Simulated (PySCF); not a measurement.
Gas-phase reaction: Si + F₂ + H ⇌ SiHF₂

Computed with PySCF and rigid-rotor harmonic-oscillator thermochemistry at 1 bar. † marks an energy on the PBE0/def2-TZVP geometry and frequencies. MP2 and CCSD(T) freeze the core. Open shells (unrestricted): Si (multiplicity 3), H (multiplicity 2), SiHF₂ (multiplicity 2); the rest are closed-shell singlets. Spin-orbit splitting is ignored; it lowers the true energy and changes the entropy of Si. SiHF₂: computed as isolated molecules; such fragments, hydroxides, amides, oligomers or adducts are transient or little studied in the gas. MP2 isn't extrapolated to the basis-set limit. CCSD(T) isn't extrapolated to the basis-set limit.

CCSD(T)/def2-TZVPP† gives ΔH°(298 K) = -1232 kJ.

Q: What do ωB97X-V/def2-TZVP†, MP2/def2-SVP†, ωB97M-V/def2-TZVP† give?

A: ωB97X-V/def2-TZVP†: -1257 kJ; MP2/def2-SVP†: -1195 kJ; ωB97M-V/def2-TZVP†: -1250 kJ. For scale, ΔH°(298 K) is -1232 kJ at this level, -1250 kJ at ωB97M-V/def2-TZVP†, and runs from -1301 to -1145 kJ over the 20 levels computed.
